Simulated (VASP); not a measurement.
## ScAgTe2 with rev-vdW-DF2: from relaxation to properties

Aim: relax ScAgTe2, then compute properties on the relaxed cell. The steps: rough relaxation of the start cell, relaxing cell and atoms (rev-vdW-DF2), single point with fields (rev-vdW-DF2), band structure (rev-vdW-DF2), density of states (rev-vdW-DF2), independent-particle dielectric function (rev-vdW-DF2), band structure (rev-vdW-DF2 + SOC) and ionic relaxation at fixed cell (rev-vdW-DF2), changed input. The cell is invented: it takes the structure of a Materials Project entry for LuAgTe2 (space group 156 there), with some of its atoms replaced by other elements, volume scaled by an estimate. It may not be a known or stable phase.

Method: rev-vdW-DF2; plane waves and PAW (Te, Ag, Sc_sv), in the first sound run; inputs show where later runs differ, in VASP 6.6.1.

This is a report of a sequence of runs, with most program output left out.

## (1) The starting structure

Before any relaxation, the start is as follows. Symmetry: P3m1, No. 156, trigonal system. The conventional cell has a = 4.340 Å, b = 4.340 Å, c = 7.318 Å, α = 90.00°, β = 90.00°, γ = 120.00°. Te has 3 Ag at 2.82 Å and 3 Sc at 3.06 Å nearest. Te has 1 Ag at 2.70 Å and 3 Sc at 2.96 Å nearest. Nearest to Ag lie 4 Te at 2.70 to 2.82 Å. Nearest to Sc lie 6 Te at 2.96 to 3.06 Å. It derives from LuAgTe2. it takes the structure of a Materials Project entry for LuAgTe2 (space group 156 there), with some of its atoms replaced by other elements, volume scaled by an estimate. Farther neighbours and most contacts between anions are not listed.

## (2) Rough relaxation of the start cell

The start is only an estimate, so a cheap relaxation brings it near a minimum before any careful run. rev-vdW-DF2 revises the exchange of vdW-DF2 for solids. LUSE_VDW switches on a nonlocal correlation term for dispersion.

The input, INCAR:

```
SYSTEM = ScAgTe2
PREC = Normal
ENCUT = 400
EDIFF = 1E-05
NELM = 60
ISMEAR = 0
SIGMA = 0.05
LREAL = .FALSE.
ALGO = Fast
GGA = MK
AGGAC = 0
LUSE_VDW = .TRUE.
PARAM1 = 0.1234
PARAM2 = 0.711357
ZAB_VDW = -1.8867
LASPH = .TRUE.
NBANDS = 23
LORBIT = 11
LWAVE = .FALSE.
LCHARG = .FALSE.
KPAR = 2
IBRION = 2
NSW = 40
ISIF = 3
EDIFFG = -0.04
```

The input, POSCAR:

```
ScAgTe2
1.0
    4.3400180000      0.0000000000      0.0000000000
   -2.1700090000      3.7585660000      0.0000000000
    0.0000000000      0.0000000000      7.3178520000
Te Ag Sc
2 1 1
Direct
    0.6666666700      0.3333333300      0.8271619000
    0.3333333300      0.6666666700      0.3729306400
    0.3333333300      0.6666666700      0.0041999500
    0.0000000000      0.0000000000      0.5881085000
```

The input, KPOINTS:

```
Automatic mesh
0
Gamma
4 4 3
0 0 0
```

PAW data sets: Te, Ag and Sc_sv (PBE family, release 64).

Command:

```sh
> mpirun -np 2 vasp_std
```

It took 3.2 min on 2 MPI ranks of Intel Xeon Platinum 8488C (Sapphire Rapids), shared host; peak memory 0.63 GiB; 6.4 min of CPU time.

The gap is read on the k-mesh alone, so it is an upper bound where the band edges lie off the mesh. This relaxation is a rough one on cheap settings, only to bring the start near its minimum. The PAW data sets were made with PBE, which is usual practice but a small mismatch for other functionals. The run keeps the 6 symmetry operations of its start, so it cannot find a distortion of lower symmetry.

The steps of the relaxation:

```
step  energy less that of the first step (eV)  largest force (eV/Å)  pressure (GPa)  volume (Å³)
   1                                   0.0000                0.4672           -1.72       119.37
   2                                  -0.0310                0.2599            0.78       113.91
   3                                  -0.0328                0.2875            0.26       114.90
   4                                  -0.0384                0.1923            0.18       115.24
   5                                  -0.0417                0.1349           -0.04       115.78
   6                                  -0.0430                0.0598            0.00       115.73
   7                                  -0.0432                0.0422            0.02       115.71
   8                                  -0.0432                0.0457            0.02       115.68
   9                                  -0.0432                0.0540            0.04       115.70
  10                                  -0.0432                0.0440            0.03       115.69
  11                                  -0.0432                0.0441            0.04       115.69
  12                                  -0.0432                0.0418            0.02       115.69
  13                                  -0.0439                0.0261           -0.02       115.78
```

```
conventional cell, symmetrised  before  after  change
                         a (Å)   4.340  4.279  -1.4 %
                         b (Å)   4.340  4.279  -1.4 %
                         c (Å)   7.318  7.302  -0.2 %
              volume (Å³/atom)   29.84  28.94  -3.0 %
```

The atoms that moved most (Å, as changes of fractional coordinates times the final cell):

```
atom     dx     dy      dz  length
 Te1  0.000  0.000  -0.067   0.067
 Te2  0.000  0.000   0.037   0.037
 Ag3  0.000  0.000   0.024   0.024
 Sc4  0.000  0.000   0.006   0.006
```

The relaxed structure:

```xyz
4
Lattice="4.2788 0.0000 0.0000 -2.1394 3.7056 0.0000 0.0000 0.0000 7.3021" Properties=species:S:1:pos:R:3 pbc="T T T"
Te    2.1394    1.2352    5.9733
Te    0.0000    2.4704    2.7600
Ag    0.0000    2.4704    0.0548
Sc    0.0000    0.0000    4.3001
```

A gap read on the k-mesh alone can miss the band edges.

Numbers from this step:

```yaml
electrons: 34
bands: 23
irreducible_k_points: 9
symmetry_operations: 6
free_energy_toten: -9.869 eV
fermi_energy: 5.315 eV
pressure: -0.01585 GPa
metallic: no
valence_top_at_k: 0, 0, 0
conduction_bottom_at_k: 0.5, 0, 0.3333
least_direct_gap_at_k: 0, 0, 0
scf_cycles_over_all_ionic_steps: 76
gap_on_the_k_mesh: 0.5604 eV
least_direct_gap_on_the_k_mesh: 0.8849 eV
```

It ends with a largest force of 0.026 eV/Å and a pressure of -0.02 GPa.

## (3) Relaxing cell and atoms (rev-vdW-DF2)

Properties are meant for the cell that this level of theory prefers, so cell and atoms are relaxed first (ISIF = 3) until forces and stress are small; EDIFFG sets the threshold.

The input, INCAR:

```
SYSTEM = ScAgTe2
PREC = Accurate
ENCUT = 400
EDIFF = 1E-06
NELM = 100
ISMEAR = 0
SIGMA = 0.05
LREAL = .FALSE.
ALGO = Normal
GGA = MK
AGGAC = 0
LUSE_VDW = .TRUE.
PARAM1 = 0.1234
PARAM2 = 0.711357
ZAB_VDW = -1.8867
LASPH = .TRUE.
NBANDS = 23
LORBIT = 11
LWAVE = .FALSE.
LCHARG = .FALSE.
KPAR = 2
IBRION = 2
NSW = 60
ISIF = 3
EDIFFG = -0.01
```

The input, POSCAR:

```
ScAgTe2
1.0
    4.2788287975      0.0000000000      0.0000000000
   -2.1394143987      3.7055745894      0.0000000000
    0.0000000000      0.0000000000      7.3020762588
Te Ag Sc
2 1 1
Direct
    0.6666666700      0.3333333300      0.8180256039
    0.3333333300      0.6666666700      0.3779731827
    0.3333333300      0.6666666700      0.0075099512
    0.0000000000      0.0000000000      0.5888922522
```

The input, KPOINTS:

```
Automatic mesh
0
Gamma
6 6 3
0 0 0
```

Command:

```sh
> mpirun -np 2 vasp_std
```

Run time: 5.3 min. Hardware: 2 MPI ranks; peak memory 0.85 GiB.

Relaxation path:

```
step  energy less that of the first step (eV)  largest force (eV/Å)  pressure (GPa)  volume (Å³)
   1                                   0.0000                0.0477           -0.13       115.78
   2                                  -0.0012                0.0471            0.02       115.37
   3                                  -0.0014                0.0742            0.19       115.06
   4                                  -0.0021                0.0784            0.03       115.30
   5                                  -0.0021                0.0810           -0.04       115.42
   6                                  -0.0026                0.0410           -0.03       115.40
   7                                  -0.0027                0.0344           -0.03       115.39
   8                                  -0.0027                0.0377           -0.03       115.38
   9                                  -0.0029                0.0196            0.03       115.27
  10                                  -0.0029                0.0082            0.09       115.18
  11                                  -0.0030                0.0084            0.02       115.32
```

```
conventional cell, symmetrised  before  after  change
                         a (Å)   4.279  4.248  -0.7 %
                         b (Å)   4.279  4.248  -0.7 %
                         c (Å)   7.302  7.378  +1.0 %
              volume (Å³/atom)   28.94  28.83  -0.4 %
```

The atoms that moved most (Å, as changes of fractional coordinates times the final cell):

```
atom     dx     dy      dz  length
 Ag3  0.000  0.000   0.023   0.023
 Sc4  0.000  0.000  -0.012   0.012
 Te2  0.000  0.000  -0.008   0.008
```

The relaxed structure:

```
Te Ag Sc
1.0
     4.24834    0.00000    0.00000
    -2.12417    3.67917    0.00000
     0.00000    0.00000    7.37790
Te Ag Sc
2 1 1
Direct
  0.66667 0.33333 0.81761
  0.33333 0.66667 0.37686
  0.33333 0.66667 0.01061
  0.00000 0.00000 0.58732
```

This step gave:

| Quantity | Value |
| --- | --- |
| irreducible k-points | 17 |
| free energy (TOTEN) | -9.915 eV |
| Fermi energy | 5.329 eV |
| pressure | 0.02211 GPa |
| conduction bottom at k | 0.3333, 0, 0.3333 |
| SCF cycles over all ionic steps | 66 |
| gap on the k-mesh | 0.5154 eV |
| least direct gap on the k-mesh | 0.8497 eV |

It ends with a largest force of 0.008 eV/Å and a pressure of 0.02 GPa.

## (4) Single point with fields (rev-vdW-DF2)

The relaxed cell gets a fresh self-consistent run, on a basis set for its own volume, to fix the density and to check the remaining stress.

INCAR: that of step 3 with these lines changed.

```diff
@@ -19,7 +19,5 @@
 LWAVE = .FALSE.
-LCHARG = .FALSE.
-KPAR = 2
-IBRION = 2
-NSW = 60
-ISIF = 3
-EDIFFG = -0.01
+LCHARG = .TRUE.
+ISIF = 2
+LELF = .TRUE.
+LVHAR = .TRUE.
```

The input, POSCAR:

```
ScAgTe2
1.0
    4.2483422242      0.0000000000      0.0000000000
   -2.1241711121      3.6791724392      0.0000000000
    0.0000000000      0.0000000000      7.3778988693
Te Ag Sc
2 1 1
Direct
    0.6666666700      0.3333333300      0.8176120679
    0.3333333300      0.6666666700      0.3768556269
    0.3333333300      0.6666666700      0.0106089183
    0.0000000000      0.0000000000      0.5873243768
```

KPOINTS is that of step 3.

Command:

```sh
> mpirun -np 2 vasp_std
```

The job ended after 31 s (2 MPI ranks; peak memory 0.62 GiB).

Numbers from this step:

```
SCF cycles   : 14
bands        : 24
Fermi energy : 5.334 eV
pressure     : 0.02261 GPa
```

Valence electrons inside each PAW sphere by angular momentum. Sphere charges, by row:

```
atom  s (e)  p (e)  d (e)  tot (e)
 Te1  1.345  2.085  0.033    3.464
 Te2  1.347  2.091  0.024    3.462
 Ag3  0.346  0.244  9.249    9.839
 Sc4  2.183  6.122  0.988    9.293
```

ELF in the ac plane at fractional y = 0.667, with atoms of Te and Ag within 0.2 Å of it. It is the smooth field of the valence electrons, not physical close to the nuclei.

Ten even steps from '0' (0.00) to '9' (0.86), each cell a mean:
```
22210002223443
22221122235665
42222222247887
63212212368998
74211112478998
74210012478998
53100001367887
32100001234444
11112211111111
12455553210000
25778777520000
58999999851001
89998899973113
99987789995225
99985689995225
89987789985115
79998899974113
68999999852002
35677776531001
12333333210000
12222222210000
12321123211000
12200002211111
12200002211221
```
Columns run along a (4.2 Å), rows up along c (7.4 Å). Atoms in or near the plane, at fractional coordinates: Te at (0.33, 0.38), Ag at (0.33, 0.01).

Electrostatic potential energy in the ac plane at fractional y = 0.667, with atoms of Te and Ag within 0.2 Å of it. With pseudopotentials it is smooth inside the atoms' cores, unlike the true potential.

Values in eV, 24 rows by 14 columns, each cell a mean:
```
  1  -5 -27 -49 -61 -61 -50 -24  -5   1   2   2   2   2
  1  -2 -13 -31 -43 -43 -32 -12  -2   1   1   1   1   1
  0   0  -2  -8 -14 -14  -8  -1   0   0  -1  -2  -2  -1
  0   1   1   0  -1  -1   0   1   1   0  -2  -3  -3  -2
  0   1   2   2   2   2   2   2   1   0  -2  -4  -4  -2
  0   2   3   3   3   3   3   2   2   0  -2  -3  -3  -2
  0   2   3   3   3   3   3   2   2   0  -1  -2  -2  -1
  0   1   2   3   3   3   3   2   1   0  -1  -2  -2  -2
 -1   1   2   2   3   3   3   2   1  -1  -2  -3  -3  -2
 -1   1   1   1   1   1   1   1   1  -1  -3  -4  -4  -3
 -1   0   0  -1  -2  -2  -1   0   0  -1  -2  -3  -3  -2
  0  -1  -5 -13 -23 -22 -14  -4  -1   0  -1  -2  -2  -1
  0  -4 -18 -44 -61 -60 -45 -16  -4   0   0   0   0   0
 -1  -9 -42 -73 -80 -80 -74 -38  -9  -1   1   2   2   2
 -1 -12 -52 -77 -80 -80 -79 -48 -13  -1   2   3   3   2
  0 -10 -45 -75 -80 -80 -77 -42 -10   0   3   3   3   3
  1  -4 -25 -55 -70 -70 -56 -22  -5   1   3   4   4   3
  2   0  -6 -19 -31 -31 -19  -5  -1   2   4   4   4   4
  3   2  -1  -4  -6  -6  -4   0   2   3   4   4   4   4
  3   2   1  -1  -3  -3  -1   1   2   3   4   4   4   4
  3   1  -3 -12 -20 -19 -12  -2   1   3   4   4   4   4
  2  -1 -14 -33 -46 -45 -34 -13  -1   2   3   4   4   4
  1  -5 -29 -52 -64 -64 -53 -27  -6   1   3   4   4   3
  1  -7 -34 -57 -68 -68 -58 -31  -8   1   3   3   3   3
```
Columns run along a (4.2 Å; values clipped at the 3rd and 97th percentile), rows up along c (7.4 Å). Atoms in or near the plane, at fractional coordinates: Te at (0.33, 0.38), Ag at (0.33, 0.01).

Valence density in the ac plane at fractional y = 0.667, with atoms of Te and Ag within 0.2 Å of it. It is the smooth field of the valence electrons, not physical close to the nuclei.

Ten steps, logarithmic in the rise over the least value, from '_' (-0.3 e/Å³) to '@' (6.8 e/Å³), each cell a mean:
```
==++**%%@@@@%%**++==========
====++########++============
======++++++++==============
============================
========----================
====------------============
====------------============
==----------------==========
==----------------==========
============================
============================
====++++++++++========----==
====++++++++++++======----==
==++++==----==++++====----==
==++++==____==++++====----==
==++++==----==++++====----==
====++++++++++++====--------
====++++++++++======--------
--======++++======----------
--======++++======----------
--====++****++====----------
====++##%%%%##++====--------
==++**%%@@@@%%**++==--------
==++##@@@@@@@@##++====------
```
Columns run along a (4.2 Å), rows up along c (7.4 Å). Atoms in or near the plane, at fractional coordinates: Te at (0.33, 0.38), Ag at (0.33, 0.01).

In this run the pressure is 0.02 GPa, small enough to go on.

## (5) Band structure (rev-vdW-DF2)

The mesh alone shows little of the dispersion and can miss band extrema, so KPOINTS_OPT adds a path through the symmetry points after the self-consistent cycle.

INCAR: that of step 4 with these lines changed.

```diff
@@ -16,8 +16,6 @@
 LASPH = .TRUE.
-NBANDS = 23
+NBANDS = 31
 LORBIT = 11
 LWAVE = .FALSE.
-LCHARG = .TRUE.
-ISIF = 2
-LELF = .TRUE.
-LVHAR = .TRUE.
+LCHARG = .FALSE.
+KPAR = 2
```

POSCAR is that of step 4.

KPOINTS is that of step 4.

The input, KPOINTS_OPT:

```
Line mode
16
Line-mode
Reciprocal
  0.00000000   0.00000000   0.00000000 GAMMA
  0.50000000   0.00000000   0.00000000 M

  0.50000000   0.00000000   0.00000000 M
  0.33333333   0.33333333   0.00000000 K

  0.33333333   0.33333333   0.00000000 K
  0.00000000   0.00000000   0.00000000 GAMMA

  0.00000000   0.00000000   0.00000000 GAMMA
  0.00000000   0.00000000   0.50000000 A

  0.00000000   0.00000000   0.50000000 A
  0.50000000   0.00000000   0.50000000 L

  0.50000000   0.00000000   0.50000000 L
  0.33333333   0.33333333   0.50000000 H

  0.33333333   0.33333333   0.50000000 H
  0.00000000   0.00000000   0.50000000 A

  0.50000000   0.00000000   0.50000000 L
  0.50000000   0.00000000   0.00000000 M

  0.33333333   0.33333333   0.00000000 K
  0.33333333   0.33333333   0.50000000 H
```

Command:

```sh
> mpirun -np 2 vasp_std
```

The job ended after 1.8 min (2 MPI ranks; peak memory 0.84 GiB; 3.5 min of CPU time).

Spin-orbit coupling is off here; with elements this heavy it splits and shifts levels by tenths of an eV or more.

This step gave:

* SCF cycles: 15
* bands: 31
* Fermi energy: 5.323 eV
* pressure: 0.02149 GPa
* least gap on mesh and path: 0.4259 eV
* least direct gap on mesh and path: 0.8497 eV
* conduction bottom at k: 0.5, 0, 0.5

Electronic bands along the path, in eV, zero at the valence-band top; v1 is the highest filled band, c1 the lowest empty one:

```
          point     v4     v3     v2     v1    c1    c2    c3    c4
              Γ  -1.98  -0.42   0.00   0.00  0.85  0.89  0.89  1.91
0.53 of the way  -2.27  -1.93  -1.02  -0.75  0.76  1.27  1.43  2.23
              M  -2.67  -2.26  -1.84  -1.60  0.66  1.50  1.55  2.07
0.53 of the way  -2.68  -2.55  -2.05  -1.60  1.07  1.43  1.53  1.83
              K  -2.81  -2.45  -2.04  -1.72  1.10  1.52  1.54  1.64
0.53 of the way  -2.38  -2.06  -1.21  -0.61  0.86  1.40  1.41  1.95
              Γ  -1.98  -0.42   0.00   0.00  0.85  0.89  0.89  1.91
0.53 of the way  -1.88  -1.55  -0.20  -0.20  0.87  0.87  1.23  2.62
              A  -1.78  -1.78  -0.36  -0.36  0.87  0.87  1.31  3.18
0.53 of the way  -2.11  -1.84  -1.58  -1.10  0.69  1.48  1.50  1.93
              L  -2.17  -2.10  -1.40  -1.23  0.43  1.49  1.57  2.05
0.53 of the way  -2.46  -2.30  -1.80  -1.47  0.75  1.43  1.49  2.02
              H  -2.79  -2.71  -1.80  -1.61  1.07  1.16  1.47  2.15
0.53 of the way  -2.16  -1.76  -1.53  -1.47  1.05  1.13  1.73  1.91
              A  -1.78  -1.78  -0.36  -0.36  0.87  0.87  1.31  3.18
      jump to L  -2.17  -2.10  -1.40  -1.23  0.43  1.49  1.57  2.05
0.47 of the way  -2.43  -2.01  -1.72  -1.36  0.57  1.50  1.56  2.09
              M  -2.67  -2.26  -1.84  -1.60  0.66  1.50  1.55  2.07
      jump to K  -2.81  -2.45  -2.04  -1.72  1.10  1.52  1.54  1.64
0.47 of the way  -3.00  -2.17  -2.02  -1.82  1.13  1.28  1.51  1.90
              H  -2.79  -2.71  -1.80  -1.61  1.07  1.16  1.47  2.15
```

Of the projections kept (Te, Ag, Sc), the largest for each band there; the rest of the weight can lie on other orbitals:

```
point       v4       v3       v2       v1       c1       c2       c3       c4
    Γ  Te 0.49  Te 0.73  Te 0.79  Te 0.79  Sc 0.86  Sc 0.96  Sc 0.96  Te 0.49
    M  Ag 0.56  Te 0.50  Te 0.75  Te 0.44  Sc 0.82  Sc 0.99  Sc 0.97  Sc 0.75
    K  Te 0.48  Ag 0.46  Te 0.45  Te 0.52  Sc 0.95  Sc 0.79  Sc 0.93  Sc 0.92
    Γ  Te 0.49  Te 0.73  Te 0.79  Te 0.79  Sc 0.86  Sc 0.96  Sc 0.96  Te 0.49
    A  Sc 0.43  Sc 0.43  Te 0.83  Te 0.83  Sc 0.97  Sc 0.97  Sc 0.85  Te 0.49
    L  Te 0.45  Te 0.54  Te 0.64  Te 0.66  Sc 0.87  Sc 0.99  Sc 0.98  Ag 0.42
```

The path lowers the gap by 0.09 eV against the mesh alone, so a band edge lies off the mesh.

(Part 1 of 2 ends here.)

[Lines on the potential files, build, host, timing and source positions are cut from VASP's logs without a mark.]

[Logs are printed without paths, hosts, clocks, repeated set-up lines and the standing remarks that a program may print on its own settings, such as how far it seeks lower states.]

[Hosts, paths, dates, database ids (printed as entryN), source tags and the programs' standing remarks are cut or masked in the printed files.]

[A measured line is paired with the nearest computed mode of its activity, which favours agreement.]

[In band tables of VASP the shares of atoms and orbitals are scaled to a sum of 1 inside the atoms' spheres.]
